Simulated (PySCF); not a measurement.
Gas-phase reaction: 2 GeF₂ + 6 NH₂ → Ge₂H₆ + 3 N₂H₂ + 2 F₂

Computed with PySCF and rigid-rotor harmonic-oscillator thermochemistry at 1 bar. † marks an energy on the PBE0/def2-TZVP geometry and frequencies; other levels use their own. MP2 and CCSD(T) freeze the core. 6-31G* has spherical d functions here. Open shells (unrestricted): NH₂ (multiplicity 2); the rest are closed-shell singlets. B3LYP is the form with VWN-RPA correlation. Ge: all electrons, no relativistic terms. MP2 isn't extrapolated to the basis-set limit; its ΔH°(298 K) is 606.4 kJ in def2-SVP and 679.5 kJ in def2-TZVPP. CCSD(T) isn't extrapolated to the basis-set limit; its ΔH°(298 K) is 588.1 kJ in def2-SVP and 669.2 kJ in def2-TZVPP. The harmonic model lacks anharmonicity and excited electronic states, which grow with temperature; levels with a mode under 35 cm⁻¹ are left out. Internal rotation in Ge₂H₆ is treated as a harmonic vibration of one conformer, which makes the entropy rough.

ΔH° and ΔS° at 298 K: B3LYP/6-31G* 637 kJ, -351 J/K; CCSD(T)/def2-SVP† 588 kJ, -352 J/K; CCSD(T)/def2-TZVPP† 669 kJ, -352 J/K; MP2/def2-SVP† 606 kJ, -352 J/K; PBE/def2-SVP 485 kJ, -353 J/K; PBE0/def2-QZVP† 731 kJ, -352 J/K.

With the heat capacities included, give log10 K (1 bar) at 600, 1200, 1400, 1800, 2000 K from B3LYP/6-31G*, CCSD(T)/def2-SVP†, CCSD(T)/def2-TZVPP†, MP2/def2-SVP†, PBE/def2-SVP, PBE0/def2-QZVP†.


```json
[
 {"T (K)": "600", "B3LYP/6-31G*": "-74.1", "CCSD(T)/def2-SVP†": "-69.9", "CCSD(T)/def2-TZVPP†": "-77.0", "MP2/def2-SVP†": "-71.5", "PBE/def2-SVP": "-61.0", "PBE0/def2-QZVP†": "-82.3"},
 {"T (K)": "1200", "B3LYP/6-31G*": "-46.5", "CCSD(T)/def2-SVP†": "-44.5", "CCSD(T)/def2-TZVPP†": "-48.0", "MP2/def2-SVP†": "-45.2", "PBE/def2-SVP": "-39.9", "PBE0/def2-QZVP†": "-50.7"},
 {"T (K)": "1400", "B3LYP/6-31G*": "-42.4", "CCSD(T)/def2-SVP†": "-40.7", "CCSD(T)/def2-TZVPP†": "-43.7", "MP2/def2-SVP†": "-41.4", "PBE/def2-SVP": "-36.8", "PBE0/def2-QZVP†": "-46.0"},
 {"T (K)": "1800", "B3LYP/6-31G*": "-36.9", "CCSD(T)/def2-SVP†": "-35.6", "CCSD(T)/def2-TZVPP†": "-38.0", "MP2/def2-SVP†": "-36.1", "PBE/def2-SVP": "-32.5", "PBE0/def2-QZVP†": "-39.8"},
 {"T (K)": "2000", "B3LYP/6-31G*": "-34.9", "CCSD(T)/def2-SVP†": "-33.8", "CCSD(T)/def2-TZVPP†": "-35.9", "MP2/def2-SVP†": "-34.3", "PBE/def2-SVP": "-31.0", "PBE0/def2-QZVP†": "-37.5"}
]
```
